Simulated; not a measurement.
**(C≡C)1 chain with thiolate ends, between Pd atomic chains**

Where do the molecule's levels lie against the Fermi level, and what passes?

Program: an electronic-structure code. Level of theory: DFT PBE, plane waves, PAW; relaxation of a junction, electrodes held but for their tips, in the first sound run; inputs show where later runs differ. Results are calculated unless marked as measured.

### 1. The structure

The cell holds 16 atoms: 12 Pd, 2 S and 2 C. Cell: a = 9.550 Å, b = 7.000 Å, c = 34.283 Å, α = 90.0°, β = 90.0°, γ = 90.0°. Electrodes: Pd atomic chain; the apex atoms were set 7.003 Å apart; the free molecule is SC#CS. Regions: lower lead, 6 atoms (6 Pd); bridge, 4 atoms (2 S and 2 C); upper lead, 6 atoms (6 Pd). Vacuum lies along a and b. The structure is stacked along c, and the current runs across the ab planes.

### 2. Relaxation of the scattering region

The bridge and the electrodes' tips relax, while 8 atoms stay at the lead's spacing, so that the ends still repeat as a lead. A lower cutoff serves here, since only the geometry is wanted.

Contents of input.yaml:

```yaml
crystal:
  lattice:
    - [9.55, 0.0, 0.0]
    - [0.0, 7.0, 0.0]
    - [0.0, 0.0, 34.2827700396]
  atoms:
    - { symbol: Pd, position: [0.499999991, 0.500007529, 0.0], spin: 0.6 }
    - { symbol: Pd, position: [0.499999991, 0.500007529, 0.072339545], spin: 0.6 }
    - { symbol: Pd, position: [0.499999991, 0.500007529, 0.144679091], spin: 0.6 }
    - { symbol: Pd, position: [0.499999991, 0.500007529, 0.217018636], spin: 0.6 }
    - { symbol: Pd, position: [0.499999991, 0.500007529, 0.289358182], spin: 0.6 }
    - { symbol: Pd, position: [0.499999991, 0.500007529, 0.361697727], spin: 0.6 }
    - { symbol: S, position: [0.340276164, 0.499992515, 0.414018881] }
    - { symbol: C, position: [0.458145053, 0.499992476, 0.450778354] }
    - { symbol: C, position: [0.541854958, 0.499992471, 0.476882103] }
    - { symbol: S, position: [0.659723836, 0.499992516, 0.513641578] }
    - { symbol: Pd, position: [0.499999991, 0.500007529, 0.565962728], spin: 0.6 }
    - { symbol: Pd, position: [0.499999991, 0.500007529, 0.638302273], spin: 0.6 }
    - { symbol: Pd, position: [0.499999991, 0.500007529, 0.710641818], spin: 0.6 }
    - { symbol: Pd, position: [0.499999991, 0.500007529, 0.782981364], spin: 0.6 }
    - { symbol: Pd, position: [0.499999991, 0.500007529, 0.855320909], spin: 0.6 }
    - { symbol: Pd, position: [0.499999991, 0.500007529, 0.927660455], spin: 0.6 }
magnetization:
  spin_polarized: true
kpoints:
  mp_grid: { grid: [1, 1, 1] }
scf:
  occupations: { method: fermi_dirac, width: 0.1 }
hamiltonian:
  xc: pbe
relax:
  constraints: [{ sites: [0, 1, 2, 3, 12, 13, 14, 15] }]
  f_tol: 0.07
  max_steps: 30
basis:
  ecutwfc: "340 eV"
```

On the command line:

```sh
$ dft run input.yaml --threads 8 --pin off --max-ram 16384MiB --backend cpu --events-out ev --progress --plain --runs-dir out
```

Numbers of over 12 decimals in the logs are rounded to 6 here.

Output:

```text
Warning: at least one further symmetry operation maps every atom of the structure, as the run holds it, onto an atom to within 2.26e-5 (fractional), and is not used: no operation is sought that the atoms, as the run holds them, miss by more than 2.00e-5, twice crystal.symmetry.tolerance (1.0e-5). The run uses 2 unitary operations. The run imposes no operation that its atoms and lattice do not hold. Figures that only  [...]
Warning: basis.ecutwfc = 340 eV is below the records' recommended 420 eV, and the density's cutoff is lower with it unless basis.ecutrho_ratio is high enough to keep the records' density cutoff: compare with a run at a higher cutoff
Engine: dft, aarch64-unknown-linux-gnu
Pseudopotentials: kind: paw
Pseudopotential: Pd, paw, valence charge 18, recommended cutoff 420 eV (normal), Pd.paw
Pseudopotential: S, paw, valence charge 6, recommended cutoff 420 eV (normal), S.paw
Pseudopotential: C, paw, valence charge 4, recommended cutoff 420 eV (normal), C.paw
Functional definition: PBE
  parameter kappa = 0.804
  parameter beta = 0.066725
  exchange = pbe_x(kappa = kappa, mu = beta*pi^2/3)
  correlation = pbe_c(beta = beta)
Crystal: 16 atoms, lattice volume = 2291.803 Å³
Basis set: ecut = 340 eV, 32715 PW (Γ), exchange–correlation on 120×90×432 points (8 copies of the dense FFT grid, shifted against one another)
Bands: 146, of which v1, the nominal top of the filled ones, is band 118 counted from 1 (117 counted from 0)
Symmetry: 2 space group operations
Space group: P2 (ITA 3), of the structure as read, at distance tolerance 1.3e-4 Å
Magnetic group: BNS 3.1 (UNI 8), of the structure as read, at distance tolerance 1.3e-4 Å
k-points: 1
Non-local potential: Pd, projectors of the file, l = 0: 2, l = 1: 2, l = 2: 2, l = 3: 1
Non-local potential: S, projectors of the file, l = 0: 2, l = 1: 2, l = 2: 2
Non-local potential: C, projectors of the file, l = 0: 2, l = 1: 2, l = 2: 1
PAW form: soft (Blöchl's): semilocal exchange-correlation on the pseudo side does not see the compensation charge
PAW one-centre angular grid: Pd, 590 points (default); XC on 64 Gauss nodes
PAW one-centre angular grid: S, 110 points (default); XC on 64 Gauss nodes
PAW one-centre angular grid: C, 110 points (default); XC on 64 Gauss nodes
Initial density: superposition of atomic densities (neutral atoms: chi_scale 0, normalization atom)
Starting moments: Σ|m| = 7.2 μB on 12 of 16 sites
Initial wavefunctions: pseudopotential atomic-orbital guess
Functional: x = pbe(κ = 0.804, μ = 0.219515), c = pbe(β = 0.066725)
SCF iter   1: F=—  HF=-85968.519244 eV  |F-HF|=—  |Δ(HF+E_count)|=         —  Δρ=3.36e-2 (↑3.36e-2 ↓2.51e-2)  dr2=1.45e2  dr2_m=1.00e0  M=3.913 μB ∫|m|=4.032 μB  β_m=0.30  ethr=3.10e-3  ⟨swp⟩=6.5  Hψ=1280  notcnv=0
preconditioner: auto → LDOS  [metal: Δε(μ)=0.090 eV  Ē_g=4.256 eV  σ=0.100 eV  W_gap=0.22  n_scr=244 (ndim 8)  ℏωp=9.1 eV  f_vac=0.756  D(μ)=26.93/eV (n_scr^D=128)]
spin=Collinear: LDOS preconditioning applied to the charge; magnetization (m = ρ↑ − ρ↓) channel mixes plain (no charge-response kernel on spin).
SCF iter   2: F=—  HF=-85956.840213 eV  |F-HF|=—  |Δ(HF+E_count)|=    1.17e1  Δρ=1.92e-2 (↑1.92e-2 ↓1.56e-2)  dr2=6.04e1  dr2_m=4.92e-1  M=3.992 μB ∫|m|=4.072 μB  β_m=0.30  ethr=3.10e-3  ⟨swp⟩=2.5  Hψ=532  notcnv=0  defer=2
SCF iter   3: F=—  HF=-85949.218510 eV  |F-HF|=—  |Δ(HF+E_count)|=    7.62e0  Δρ=7.98e-3 (↑6.08e-3 ↓7.98e-3)  dr2=9.62e0  dr2_m=1.86e-1  M=4.783 μB ∫|m|=4.799 μB  β_m=0.30  ethr=3.10e-3  ⟨swp⟩=3.0  Hψ=548  notcnv=0  defer=12
SCF iter   4: F=—  HF=-85948.663491 eV  |F-HF|=—  |Δ(HF+E_count)|=   5.55e-1  Δρ=4.94e-3 (↑4.94e-3 ↓4.83e-3)  dr2=6.98e0  dr2_m=1.12e-1  M=4.396 μB ∫|m|=4.506 μB  β_m=0.30  ethr=3.10e-3  ⟨swp⟩=2.0  Hψ=356  notcnv=0  defer=22
SCF iter   5: F=—  HF=-85948.808331 eV  |F-HF|=—  |Δ(HF+E_count)|=   1.45e-1  Δρ=3.81e-3 (↑3.81e-3 ↓3.70e-3)  dr2=2.79e0  dr2_m=6.18e-2  M=4.455 μB ∫|m|=4.481 μB  β_m=0.30  ethr=2.96e-3  ⟨swp⟩=1.0  Hψ=336  notcnv=0  defer=22
SCF iter   6: F=—  HF=-85948.861142 eV  |F-HF|=—  |Δ(HF+E_count)|=   5.28e-2  Δρ=2.88e-3 (↑2.85e-3 ↓2.88e-3)  dr2=4.26e0  dr2_m=5.60e-2  M=4.089 μB ∫|m|=4.230 μB  β_m=0.30  ethr=1.18e-3  ⟨swp⟩=3.0  Hψ=449  notcnv=0  defer=22
SCF iter   7: F=—  HF=-85948.822373 eV  |F-HF|=—  |Δ(HF+E_count)|=   3.88e-2  Δρ=1.55e-3 (↑1.55e-3 ↓1.33e-3)  dr2=5.48e-2  dr2_m=3.43e-2  M=4.071 μB ∫|m|=4.139 μB  β_m=0.30  ethr=1.18e-3  ⟨swp⟩=2.0  Hψ=348  notcnv=0  defer=22
SCF iter   8: F=—  HF=-85948.844016 eV  |F-HF|=—  |Δ(HF+E_count)|=   2.16e-2  Δρ=1.16e-3 (↑1.16e-3 ↓1.13e-3)  dr2=3.51e-2  dr2_m=2.43e-2  M=3.987 μB ∫|m|=4.059 μB  β_m=0.30  ethr=2.32e-5  ⟨swp⟩=2.0  Hψ=278  notcnv=0  defer=22
SCF iter   9: F=—  HF=-85948.854585 eV  |F-HF|=—  |Δ(HF+E_count)|=   1.06e-2  Δρ=9.65e-4 (↑9.30e-4 ↓9.65e-4)  dr2=9.19e-3  dr2_m=1.77e-2  M=3.902 μB ∫|m|=3.985 μB  β_m=0.30  ethr=1.49e-5  ⟨swp⟩=1.0  Hψ=270  notcnv=0  defer=22
SCF iter  10: F=—  HF=-85948.858413 eV  |F-HF|=—  |Δ(HF+E_count)|=   3.83e-3  Δρ=7.93e-4 (↑7.88e-4 ↓7.93e-4)  dr2=7.48e-3  dr2_m=1.27e-2  M=3.835 μB ∫|m|=3.922 μB  β_m=0.30  ethr=3.90e-6  ⟨swp⟩=2.5  Hψ=396  notcnv=0  defer=22
Mixer restart at iter 10: flushing history
spin-set hold released at iteration 10 (site moments contracting): the magnetisation degrees of freedom join the quasi-Newton model from the next iteration; the mixer history was flushed
SCF iter  11: F=—  HF=-85948.860556 eV  |F-HF|=—  |Δ(HF+E_count)|=   2.14e-3  Δρ=7.11e-4 (↑6.57e-4 ↓7.11e-4)  dr2=5.90e-3  dr2_m=9.51e-3  M=3.766 μB ∫|m|=3.862 μB  β_m=0.45  ethr=3.17e-6  ⟨swp⟩=1.0  Hψ=270  notcnv=0  defer=22
SCF iter  12: F=—  HF=-85948.865383 eV  |F-HF|=—  |Δ(HF+E_count)|=   4.83e-3  Δρ=4.18e-4 (↑3.63e-4 ↓4.18e-4)  dr2=3.95e-3  dr2_m=2.96e-3  M=3.497 μB ∫|m|=3.636 μB  β_m=0.82  ethr=2.50e-6  ⟨swp⟩=2.0  Hψ=346  notcnv=0  defer=22
SCF iter  13: F=—  HF=-85948.868339 eV  |F-HF|=—  |Δ(HF+E_count)|=   2.96e-3  Δρ=2.60e-4 (↑1.81e-4 ↓2.60e-4)  dr2=1.74e-3  dr2_m=7.36e-4  M=3.094 μB ∫|m|=3.307 μB  β_m=0.83  ethr=1.67e-6  ⟨swp⟩=2.0  Hψ=423  notcnv=0  defer=22
SCF iter  14: F=—  HF=-85948.869060 eV  |F-HF|=—  |Δ(HF+E_count)|=   7.21e-4  Δρ=1.71e-4 (↑1.61e-4 ↓1.71e-4)  dr2=5.29e-4  dr2_m=5.36e-4  M=2.908 μB ∫|m|=3.161 μB  β_m=0.91  ethr=7.36e-7  ⟨swp⟩=2.0  Hψ=410  notcnv=0  defer=22
SCF iter  15: F=—  HF=-85948.869361 eV  |F-HF|=—  |Δ(HF+E_count)|=   3.01e-4  Δρ=1.55e-4 (↑1.39e-4 ↓1.55e-4)  dr2=3.29e-4  dr2_m=4.26e-4  M=2.843 μB ∫|m|=3.111 μB  β_m=0.96  ethr=2.24e-7  ⟨swp⟩=2.5  Hψ=404  notcnv=0  defer=22
[...]
relax step   3: F+E_penalty+E_count = -85949.47643203 eV  Δ(F+E_penalty+E_count) = -1.995e-1 eV  max|allowed force component| = 2.874e-1 eV/Å  Δτ_max = 0.1915 Å  (17 SCF iters, dr2 threshold 1.00e-4 eV, accepted)
[... from here on, the SCF cycles and remarks between the steps are left out ...]
relax step   4: F+E_penalty+E_count = -85949.59398876 eV  Δ(F+E_penalty+E_count) = -1.176e-1 eV  max|allowed force component| = 4.150e-1 eV/Å  Δτ_max = 0.1998 Å  (15 SCF iters, dr2 threshold 5.16e-6 eV, accepted)
relax step   5: F+E_penalty+E_count = -85949.67160569 eV  Δ(F+E_penalty+E_count) = -7.762e-2 eV  max|allowed force component| = 2.194e-1 eV/Å  Δτ_max = 0.1951 Å  (15 SCF iters, dr2 threshold 1.08e-5 eV, accepted)
relax step   6: F+E_penalty+E_count = -85949.71163835 eV  Δ(F+E_penalty+E_count) = -4.003e-2 eV  max|allowed force component| = 2.012e-1 eV/Å  Δτ_max = 0.1942 Å  (16 SCF iters, dr2 threshold 1.35e-5 eV, accepted)
relax step   7: F+E_penalty+E_count = -85949.72562638 eV  Δ(F+E_penalty+E_count) = -1.399e-2 eV  max|allowed force component| = 1.375e-1 eV/Å  Δτ_max = 0.0891 Å  (12 SCF iters, dr2 threshold 1.13e-5 eV, accepted)
relax step   8: F+E_penalty+E_count = -85949.72992140 eV  Δ(F+E_penalty+E_count) = -4.295e-3 eV  max|allowed force component| = 1.319e-1 eV/Å  Δτ_max = 0.0559 Å  (9 SCF iters, dr2 threshold 8.83e-6 eV, accepted)
relax step   9: F+E_penalty+E_count = -85949.72992071 eV  Δ(F+E_penalty+E_count) = +6.843e-7 eV  max|allowed force component| = 2.494e-1 eV/Å  Δτ_max = 0.0349 Å  (8 SCF iters, dr2 threshold 8.14e-6 eV, rejected (line search))
relax step  10: F+E_penalty+E_count = -85949.72992698 eV  Δ(F+E_penalty+E_count) = -5.585e-6 eV  max|allowed force component| = 1.315e-1 eV/Å  Δτ_max = 0.0000 Å  (11 SCF iters, accepted)
relax step  11: F+E_penalty+E_count = -85949.72992888 eV  Δ(F+E_penalty+E_count) = -1.893e-6 eV  max|allowed force component| = 2.485e-1 eV/Å  Δτ_max = 0.0355 Å  (8 SCF iters, dr2 threshold 1.59e-5 eV, accepted)
relax step  12: F+E_penalty+E_count = -85949.73071734 eV  Δ(F+E_penalty+E_count) = -7.885e-4 eV  max|allowed force component| = 1.961e-2 eV/Å  Δτ_max = 0.0170 Å  (5 SCF iters, dr2 threshold 6.13e-5 eV, accepted)
iter 1 solved again at ethr=1.16e-8 eV; its pass at ethr=3.10e-3 eV (dr2=2.73e-5 eV) is discarded
SCF iter   1: F=—  HF=-85949.730727 eV  |F-HF|=—  |Δ(HF+E_count)|=         —  Δρ=1.38e-5 (↑1.38e-5 ↓1.20e-5)  dr2=2.72e-5  dr2_m=6.34e-7  M=3.880 μB ∫|m|=4.053 μB  β_m=0.30  ethr=1.16e-8  ⟨swp⟩=1.0  Hψ=688  notcnv=0  defer=24
preconditioner: auto → LDOS  [metal: Δε(μ)=0.032 eV  Ē_g=5.245 eV  σ=0.100 eV  W_gap=0.08  n_scr=244 (ndim 8)  ℏωp=9.2 eV  f_vac=0.742  D(μ)=32.16/eV (n_scr^D=150)]
spin=Collinear: LDOS preconditioning applied to the charge; magnetization (m = ρ↑ − ρ↓) channel mixes plain (no charge-response kernel on spin).
SCF iter   2: F=—  HF=-85949.730730 eV  |F-HF|=—  |Δ(HF+E_count)|=   2.59e-6  Δρ=1.16e-5 (↑1.16e-5 ↓9.86e-6)  dr2=1.82e-5  dr2_m=5.37e-7  M=3.881 μB ∫|m|=4.053 μB  β_m=0.59  ethr=1.15e-8  ⟨swp⟩=1.0  Hψ=268  notcnv=0  defer=24
SCF iter   3: F=—  HF=-85949.730736 eV  |F-HF|=—  |Δ(HF+E_count)|=   6.75e-6  Δρ=5.88e-6 (↑5.88e-6 ↓5.84e-6)  dr2=4.52e-6  dr2_m=3.20e-7  M=3.883 μB ∫|m|=4.056 μB  β_m=0.62  ethr=7.71e-9  ⟨swp⟩=2.0  Hψ=291  notcnv=0  defer=24
SCF iter   4: F=—  HF=-85949.730739 eV  |F-HF|=—  |Δ(HF+E_count)|=   2.06e-6  Δρ=3.72e-6 (↑2.94e-6 ↓3.72e-6)  dr2=1.22e-6  dr2_m=1.44e-7  M=3.886 μB ∫|m|=4.058 μB  β_m=0.81  ethr=1.92e-9  ⟨swp⟩=2.5  Hψ=417  notcnv=0  defer=24
SCF iter   5: F=—  HF=-85949.730739 eV  |F-HF|=—  |Δ(HF+E_count)|=   2.20e-7  Δρ=2.61e-6 (↑2.52e-6 ↓2.61e-6)  dr2=6.22e-7  dr2_m=6.84e-8  M=3.888 μB ∫|m|=4.060 μB  β_m=0.74  ethr=5.16e-10  ⟨swp⟩=2.5  Hψ=400  notcnv=0  defer=24
SCF iter   6: F=-85949.730739 eV  HF=-85949.730739 eV  |F-HF|=1.08e-8  |Δ(HF+E_count)|=   1.77e-7  Δρ=1.62e-6 (↑1.60e-6 ↓1.62e-6)  dr2=6.64e-8  dr2_m=4.56e-8  M=3.889 μB ∫|m|=4.061 μB  ethr=4.24e-11  ⟨swp⟩=2.0  Hψ=944  notcnv=0
SCF 13 converged in 6 iterations: F = -85949.730739 eV  dr2 = 6.64e-8
relax step  13: F+E_penalty+E_count = -85949.73073889 eV  Δ(F+E_penalty+E_count) = -2.155e-5 eV  max|allowed force component| = 1.135e-2 eV/Å  Δτ_max = 0.0000 Å  (6 SCF iters, accepted)
SCF converged after 6 iterations
Magnetization: 3.8893 μB (119.9446 up, 116.0554 down)
Absolute magnetization: 4.0599 μB (∫|ρ↑−ρ↓|, with the PAW one-centre terms)
Spin contamination: 0.1413 ħ² per cell (⟨S²⟩ above its minimum at these occupations)
Per-site moments (μB) at R_I (Å): [(0.223760, 1.023000), (0.298756, 1.023000), (0.364088, 1.023000), (0.433571, 1.023000), (0.336961, 1.032389), (0.029785, 0.907002), (-0.00584811, 0.666332), (-0.00356142, 0.524807), (-0.00356142, 0.524807), (-0.00584811, 0.666332), (0.029785, 0.907002), (0.336961, 1.032389), (0.433571, 1.023000), (0.364088, 1.023000), (0.298756, 1.023000), (0.223760, 1.023000)]
Free energy (F): -85949.730739 eV
Harris-Foulkes:  -85949.730739 eV  (|F-HF|=1.08e-8)
Internal energy: -85948.659397 eV  (E = F + TS)
E sigma→0 (E₀):  -85949.195068 eV
Entropy (-TS):   -1.071342 eV (-66.959 meV/atom)
Fermi energy:    -2.985204 eV
--- Per-component energies (eV) ---
  E_band       = -6534.394054
  E_kinetic    = 6570.811074
  E_local      = -76060.954280  (includes V_loc(G=0)·N_el)
  E_nonlocal   = 2743.235223
  E_hartree    = 33503.151847
  E_xc         = -2275.901839
  E_vxc        = -2777.605871  (∫ρ·V_xc dr)
  E_paw        = -46425.897157  (= ΣΔE_a)
  E_vpaw       = -4016.178166  (= ΣTr[D̂ρ^β])
  E_aug_tail   = 0.005741  (compensation charges beyond the density's cutoff)
  E_ewald      = -4003.110006
  E_smearing   = -1.071342  (= −TS)
  E_closure    = -0.000000  (closes the sum)
  Σ components = -85949.730739   (vs F -85949.730739, Δ=0.00e0)
--- Forces (eV/Å), atoms counted from 1 ---
  atom   1  Pd     0.01089342    -0.00000070     0.02222281
  atom   2  Pd    -0.03155626    -0.00000247     0.01360969
  atom   3  Pd    -0.01151158    -0.00000589     0.09367193
  atom   4  Pd     0.05126091     0.00001206     0.04393163
  atom   5  Pd     0.00160596    -0.00000200    -0.00395669
  atom   6  Pd    -0.00217735     0.00000005     0.00148957
  atom   7  S     -0.00112437     0.00000296    -0.00349845
  atom   8  C      0.00714634    -0.00000327     0.01134963
  atom   9  C     -0.00714634    -0.00000327    -0.01134963
  atom  10  S      0.00112437     0.00000296     0.00349845
  atom  11  Pd     0.00217735     0.00000005    -0.00148957
  atom  12  Pd    -0.00160596    -0.00000200     0.00395669
  atom  13  Pd    -0.05126091     0.00001206    -0.04393163
  atom  14  Pd     0.01151158    -0.00000589    -0.09367193
  atom  15  Pd     0.03155626    -0.00000247    -0.01360969
  atom  16  Pd    -0.01089342    -0.00000070    -0.02222281
  max |Σ_I F_I| component: 1.46e-6 eV/Å
--- Relaxed structure (13 steps of the walk, 12 accepted, 0 SCFs on fresh bases) ---
  F+E_penalty+E_count = -85949.73073889 eV   max|allowed force component| = 1.135e-2 eV/Å
  atoms:
    - { symbol: Pd, position: [0.500000, 0.500008, 2.49999983388538e-10] }
    - { symbol: Pd, position: [0.500000, 0.500008, 0.07233954575] }
    - { symbol: Pd, position: [0.500000, 0.500008, 0.14467909125] }
    - { symbol: Pd, position: [0.500000, 0.500008, 0.21701863675] }
    - { symbol: Pd, position: [0.410696, 0.499985, 0.285653] }
    - { symbol: Pd, position: [0.532690, 0.500006, 0.353606] }
    - { symbol: S, position: [0.395338, 0.499996, 0.405081] }
    - { symbol: C, position: [0.475404, 0.499997, 0.446586] }
    - { symbol: C, position: [0.524596, 0.499997, 0.481074] }
    - { symbol: S, position: [0.604662, 0.499996, 0.522580] }
    - { symbol: Pd, position: [0.467310, 0.500006, 0.574054] }
    - { symbol: Pd, position: [0.589304, 0.499985, 0.642008] }
    - { symbol: Pd, position: [0.500000, 0.500008, 0.71064181875] }
    - { symbol: Pd, position: [0.500000, 0.500008, 0.78298136425] }
    - { symbol: Pd, position: [0.500000, 0.500008, 0.855321] }
    - { symbol: Pd, position: [0.500000, 0.500008, 0.927660] }
```

It took 85 s on 8 threads of Arm Neoverse V2, shared host; peak memory 2 GiB.

Relaxation path:

| step | energy less that of the first step (eV) | largest force component (eV/Å) |
| --- | --- | --- |
| 1 | 0.0000 | 5.0294 |
| 2 | -0.4062 | 1.7007 |
| 3 | -0.6057 | 0.2874 |
| 4 | -0.7233 | 0.4150 |
| 5 | -0.8009 | 0.2194 |
| 6 | -0.8409 | 0.2012 |
| 7 | -0.8549 | 0.1375 |
| 8 | -0.8592 | 0.1319 |
| 9 | -0.8592 | 0.2494 |
| 10 | -0.8592 | 0.1315 |
| 11 | -0.8592 | 0.2485 |
| 12 | -0.8600 | 0.0196 |
| 13 | -0.8601 | 0.0114 |

Relaxation step 9 was tried and not accepted.

Forces are held to the 2 operations that the run works with; a distortion that breaks them can't arise in this run.

The atoms that moved most (Å):

| atom | dx | dy | dz | length |
| --- | --- | --- | --- | --- |
| Pd12 | 0.853 | 0.000 | 0.127 | 0.862 |
| Pd5 | -0.853 | 0.000 | -0.127 | 0.862 |
| S7 | 0.526 | 0.000 | -0.306 | 0.609 |
| S10 | -0.526 | 0.000 | 0.306 | 0.609 |
| Pd6 | 0.312 | 0.000 | -0.277 | 0.418 |
| Pd11 | -0.312 | 0.000 | 0.277 | 0.418 |
| C9 | -0.165 | 0.000 | 0.144 | 0.219 |
| C8 | 0.165 | 0.000 | -0.144 | 0.219 |

Numbers from this step:

```yaml
energy_at_zero_smearing: -85949.1951 eV
total_moment: 3.889 μB
absolute_moment: 4.060 μB
```

Site moment by atom:

| atom | site moment (μB) |
| --- | --- |
| Pd1 | 0.224 |
| Pd2 | 0.299 |
| Pd3 | 0.364 |
| Pd4 | 0.434 |
| Pd5 | 0.337 |
| Pd6 | 0.030 |
| S7 | -0.006 |
| C8 | -0.004 |
| C9 | -0.004 |
| S10 | -0.006 |
| Pd11 | 0.030 |
| Pd12 | 0.337 |
| Pd13 | 0.434 |
| Pd14 | 0.364 |
| Pd15 | 0.299 |
| Pd16 | 0.224 |

The largest force component on a free atom ends at 0.011 eV/Å, under the limit of 0.07. The apex atoms end 7.58 Å apart, and their nearest bridge atoms lie at 2.20 Å (Pd–S) and 2.20 Å (Pd–S).

[end of part 1 of 3]

[Logs are printed without paths, hosts, clocks, repeated set-up lines and the standing remarks that a program may print on its own settings, such as how far it seeks lower states.]

[Hosts, paths, dates, database ids (printed as entryN), source tags and the programs' standing remarks are cut or masked in the printed files.]
